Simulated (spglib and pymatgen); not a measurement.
## CsCdCl3: a form to analyse

Input:

```cif
data_Cd6Cl18Cs6
_chemical_formula_sum 'Cs6 Cd6 Cl18'
_space_group_name_H-M_alt 'P 1'
_space_group_IT_number 1
_cell_length_a 7.46646
_cell_length_b 7.46646
_cell_length_c 18.57528
_cell_angle_alpha 90.000
_cell_angle_beta 90.000
_cell_angle_gamma 120.000
loop_
_space_group_symop_operation_xyz
  'x, y, z'
loop_
_atom_site_label
_atom_site_type_symbol
_atom_site_fract_x
_atom_site_fract_y
_atom_site_fract_z
_atom_site_occupancy
Cs1 Cs 0.66667 0.33333 0.58793 1
Cs2 Cs 0.33333 0.66667 0.41207 1
Cs3 Cs 0.33333 0.66667 0.08793 1
Cs4 Cs 0.66667 0.33333 0.91207 1
Cs5 Cs 0.00000 0.00000 0.75000 1
Cs6 Cs 0.00000 0.00000 0.25000 1
Cd1 Cd 0.33333 0.66667 0.83975 1
Cd2 Cd 0.66667 0.33333 0.16025 1
Cd3 Cd 0.66667 0.33333 0.33975 1
Cd4 Cd 0.33333 0.66667 0.66025 1
Cd5 Cd 0.00000 0.00000 0.00000 1
Cd6 Cd 0.00000 0.00000 0.50000 1
Cl1 Cl 0.16561 0.33122 0.58186 1
Cl2 Cl 0.83439 0.66878 0.41814 1
Cl3 Cl 0.83439 0.16561 0.08186 1
Cl4 Cl 0.16561 0.83439 0.91814 1
Cl5 Cl 0.66878 0.83439 0.58186 1
Cl6 Cl 0.33122 0.16561 0.41814 1
Cl7 Cl 0.83439 0.66878 0.08186 1
Cl8 Cl 0.16561 0.33122 0.91814 1
Cl9 Cl 0.16561 0.83439 0.58186 1
Cl10 Cl 0.83439 0.16561 0.41814 1
Cl11 Cl 0.33122 0.16561 0.08186 1
Cl12 Cl 0.66878 0.83439 0.91814 1
Cl13 Cl 0.49345 0.50655 0.75000 1
Cl14 Cl 0.50655 0.49345 0.25000 1
Cl15 Cl 0.98690 0.49345 0.25000 1
Cl16 Cl 0.01310 0.50655 0.75000 1
Cl17 Cl 0.49345 0.98690 0.75000 1
Cl18 Cl 0.50655 0.01310 0.25000 1
```

Task: Reduce this cell to its standard setting and name the space group.

Result: Hexagonal, point group 6/mmm, Pearson symbol hP30; the primitive cell holds 30 atoms. Sites, in one of the equivalent choices of origin:

Space group P6₃/mmc (No. 194); a = b = 7.466 Å, c = 18.575 Å, α = β = 90.00°, γ = 120.00°

| atom | site | symmetry | x | y | z |
|---|---|---|---|---|---|
| Cs | 4f | 3m. | 0.3333 | 0.6667 | 0.0879 |
| Cs | 2b | -6m2 | 0.0000 | 0.0000 | 0.2500 |
| Cd | 4f | 3m. | 0.6667 | 0.3333 | 0.1603 |
| Cd | 2a | -3m. | 0.0000 | 0.0000 | 0.0000 |
| Cl | 12k | .m. | 0.3312 | 0.1656 | 0.0819 |
| Cl | 6h | mm2 | 0.5066 | 0.0131 | 0.2500 |

Coordinates from mp-619015 of the Materials Project (computed, not measured). Worked out with spglib and pymatgen to 0.01 Å.
